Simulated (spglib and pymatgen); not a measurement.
Consider the following.

```xyz
28
Lattice="11.3829 0.0000 0.0000 0.0000 6.7460 0.0000 0.0000 0.0000 5.3831" Properties=species:S:1:pos:R:3 pbc="T T T"
Nb     0.7171     2.2325     2.6356
Nb    10.6658     4.5135     5.3272
Nb     4.9743     5.6055     5.3272
Nb     6.4086     1.1405     2.6356
P      3.9388     3.5600     2.5899
P      7.4441     3.1860     5.2815
P      1.7526     0.1870     5.2815
P      9.6303     6.5590     2.5899
O      9.8735     5.8577     1.2668
O      1.5094     0.8882     3.9584
O      7.2008     2.4847     3.9584
O      4.1821     4.2612     1.2668
O      7.0955     2.2949     1.0772
O      4.2874     4.4511     3.7688
O      9.9788     5.6679     3.7688
O      1.4041     1.0781     1.0772
O      3.2335     6.5549     5.3590
O      8.1494     0.1910     2.6674
O      2.4579     3.1819     2.6674
O      8.9250     3.5640     5.3590
O      5.7397     0.1018     4.0926
O      5.6432     6.6442     1.4011
O     11.3347     3.4748     1.4011
O      0.0483     3.2712     4.0926
O      0.9348     5.6417     5.3318
O     10.4482     1.1042     2.6402
O      4.7567     2.2687     2.6402
O      6.6262     4.4772     5.3318
```

Problem. Determine the space group and list the independent atoms.

Solution. Orthorhombic, point group mm2, Pearson symbol oP28; the primitive cell holds 28 atoms. Sites, in one of the equivalent choices of origin:

Space group Pna2₁ (No. 33); a = 11.3829 Å, b = 6.7460 Å, c = 5.3831 Å, α = β = γ = 90.00°

```tsv
atom	site	symmetry	x	y	z
Nb	4a	1	0.0630	0.3309	0.4896
P	4a	1	0.1540	0.0277	0.9811
O	4a	1	0.1326	0.1317	0.7353
O	4a	1	0.1233	0.1598	0.2001
O	4a	1	0.2159	0.4717	0.4955
O	4a	1	0.0042	0.4849	0.7603
O	4a	1	0.4179	0.3363	0.4905
```

Coordinates from mp-556918 of the Materials Project (computed, not measured). (spglib and pymatgen; tolerance 0.01 Å.)
